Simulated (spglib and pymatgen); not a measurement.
This cell was written in a non-standard basis with a shifted origin.

```
Cr2Rh2C
1.0
    1.36203     0.78637     8.70810
   -1.36203     2.35910     0.00000
   -1.36203    -0.78637    17.41619
C Cr Rh
2 4 4
Direct
  0.18410   0.43884   0.98927
  0.18410   0.93884   0.48927
  0.80679   0.43884   0.61196
  0.80679   0.93884   0.11196
  0.56141   0.43884   0.36657
  0.56141   0.93884   0.86657
  0.30619   0.43884   0.11136
  0.06201   0.43884   0.86718
  0.06201   0.93884   0.36718
  0.30619   0.93884   0.61136
```

**Question.** Reduce this cell to its standard setting and name the space group.

**Answer.** Trigonal, point group -3m, Pearson symbol hR5; the primitive cell holds 5 atoms. Sites, in one of the equivalent choices of origin:

Space group R-3m, hexagonal axes (No. 166); a = b = 2.7241 Å, c = 26.1243 Å, α = β = 90.00°, γ = 120.00°

| atom | site | symmetry | x | y | z |
|---|---|---|---|---|---|
| Cr | 6c | 3m | 0.0000 | 0.0000 | 0.3773 |
| Rh | 6c | 3m | 0.0000 | 0.0000 | 0.1221 |
| C | 3a | -3m | 0.0000 | 0.0000 | 0.0000 |

Structure: Materials Project mp-1226355, relaxed with DFT. By spglib and pymatgen, symprec 0.01 Å.
